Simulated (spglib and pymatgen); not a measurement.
```
CELL_PARAMETERS angstrom
     11.87544     0.00000     0.00000
      0.00000    11.87544     0.00000
      0.00000     0.00000     3.93837
ATOMIC_POSITIONS crystal
  Nb 0.12396 0.37604 0.20217
  Nb 0.37604 0.87604 0.79783
  Nb 0.87604 0.62396 0.20217
  Nb 0.62396 0.12396 0.79783
  Br 0.60340 0.89660 0.73947
  Br 0.89660 0.39660 0.26053
  Br 0.39660 0.10340 0.73947
  Br 0.10340 0.60340 0.26053
  Br 0.82850 0.10292 0.74712
  Br 0.10292 0.17150 0.25288
  Br 0.17150 0.89708 0.74712
  Br 0.89708 0.82850 0.25288
  Br 0.32850 0.39708 0.25288
  Br 0.60292 0.32850 0.74712
  Br 0.67150 0.60292 0.25288
  Br 0.39708 0.67150 0.74712
  O  0.88547 0.61453 0.74422
  O  0.61453 0.11453 0.25578
  O  0.11453 0.38547 0.74422
  O  0.38547 0.88547 0.25578
```

Problem. Give the reciprocal lattice vectors (with 2π) and the volume of the Brillouin zone.

Solution. rows in 1/Å:
```
0.5291  0.0000  0.0000
0.0000  0.5291  0.0000
0.0000  0.0000  1.5954
```

Zone volume 0.4466 Å⁻³.

Problem. Reduce the Γ-centred 4×4×12 Monkhorst–Pack mesh by symmetry and time reversal: how many points are left?

Solution. 42 of 192.

Structure: Materials Project mp-606393, relaxed with DFT. By spglib and pymatgen, symprec 0.01 Å.
